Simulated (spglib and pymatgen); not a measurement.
## EuSn3 structure problem

EuSn$_{3}$ is modelled in the cubic space group Pm-3m (No. 221), the Cu3Au type structure, Pearson symbol cP4. Lattice parameters: a = b = c = 4.764 Å, α = β = γ = 90.00°. Eu on 1a is coordinated by 12 Sn at 3.369 Å and 6 Eu at 4.764 Å. Sn on 3c has 8 Sn at 3.369 Å and 4 Eu at 3.369 Å (cuboctahedral). (Neighbours: up to the widest gap in distance over summed covalent radii, below 1.35, at either atom.)

Task: Compute the powder pattern for Mo Kα radiation (λ = 0.71073 Å).

Result: Simulated powder pattern, Mo Kα, λ = 0.71073 Å (kinematic, ideal powder, no thermal factors, no anomalous dispersion; the 30 strongest lines at most, above 1 %, up to 2θ = 45°):

```
2θ (°)  I/Imax (%)    hkl
------  ----------  -----
8.56           1.1  (100)
12.11          1.0  (110)
14.85          100  (111)
17.16           52  (200)
24.36           39  (220)
28.64           47  (311)
29.95           14  (222)
34.72          6.4  (400)
37.95           19  (331)
38.97           17  (420)
42.86           12  (422)
```

Coordinates from mp-20387 of the Materials Project (computed, not measured). Analysis: spglib and pymatgen, 0.01 Å.
